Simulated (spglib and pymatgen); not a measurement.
An unreduced description of a crystal follows.

```cif
data_As16S16
_chemical_formula_sum 'As16 S16'
_space_group_name_H-M_alt 'P 1'
_space_group_IT_number 1
_cell_length_a 9.97354
_cell_length_b 19.94669
_cell_length_c 17.25198
_cell_angle_alpha 77.999
_cell_angle_beta 125.318
_cell_angle_gamma 50.475
loop_
_space_group_symop_operation_xyz
  'x, y, z'
loop_
_atom_site_label
_atom_site_type_symbol
_atom_site_fract_x
_atom_site_fract_y
_atom_site_fract_z
_atom_site_occupancy
As1 As 0.27398 0.42572 0.65314 1
As2 As 0.80804 0.93376 0.25544 1
As3 As 0.93858 0.74918 0.47512 1
As4 As 0.69712 0.62685 0.07480 1
As5 As 0.48210 0.51635 0.90774 1
As6 As 0.93722 0.71748 0.86138 1
As7 As 0.90524 0.71748 0.32940 1
As8 As 0.24200 0.42572 0.12116 1
As9 As 0.56350 0.39402 0.33028 1
As10 As 0.75966 0.51635 0.68530 1
As11 As 0.62384 0.20944 0.47976 1
As12 As 0.37118 0.20944 0.72710 1
As13 As 0.41956 0.62685 0.29724 1
As14 As 0.55538 0.93376 0.50278 1
As15 As 0.61572 0.74918 0.65226 1
As16 As 0.24064 0.39402 0.50742 1
S1 S 0.45423 0.65765 0.18174 1
S2 S 0.07738 0.12753 0.64167 1
S3 S 0.69391 0.17182 0.90929 1
S4 S 0.52179 0.97138 0.60973 1
S5 S 0.66472 0.12753 0.72901 1
S6 S 0.10184 0.01567 0.34087 1
S7 S 0.48847 0.70130 0.36244 1
S8 S 0.90119 0.65765 0.12870 1
S9 S 0.69075 0.44190 0.62010 1
S10 S 0.65743 0.17182 0.37281 1
S11 S 0.27803 0.48555 0.85384 1
S12 S 0.48673 0.70130 0.86070 1
S13 S 0.48531 0.97138 0.07325 1
S14 S 0.69249 0.44190 0.12184 1
S15 S 0.51450 0.01567 0.25353 1
S16 S 0.72499 0.48555 0.80080 1
```

**Question.** Find the space group, the conventional cell and the occupied Wyckoff positions.

**Answer.** Monoclinic, point group 2/m, Pearson symbol mP32; the primitive cell holds 32 atoms. Sites, in one of the equivalent choices of origin:

Space group P2₁/c (No. 14); a = 6.780 Å, b = 14.077 Å, c = 9.974 Å, α = 90.00°, β = 113.66°, γ = 90.00°

```
atom  site  symmetry       x       y       z
----  ----  --------  ------  ------  ------
As      4e         1  0.3541  0.0160  0.1234
As      4e         1  0.4447  0.3612  0.0792
As      4e         1  0.1378  0.8737  0.3164
As      4e         1  0.3224  0.8386  0.0427
S       4e         1  0.6297  0.0009  0.3426
S       4e         1  0.1002  0.0182  0.2135
S       4e         1  0.4140  0.2765  0.2602
S       4e         1  0.0559  0.7937  0.1067
```

Coordinates from mp-542810 of the Materials Project (computed, not measured). Worked out with spglib and pymatgen to 0.01 Å.
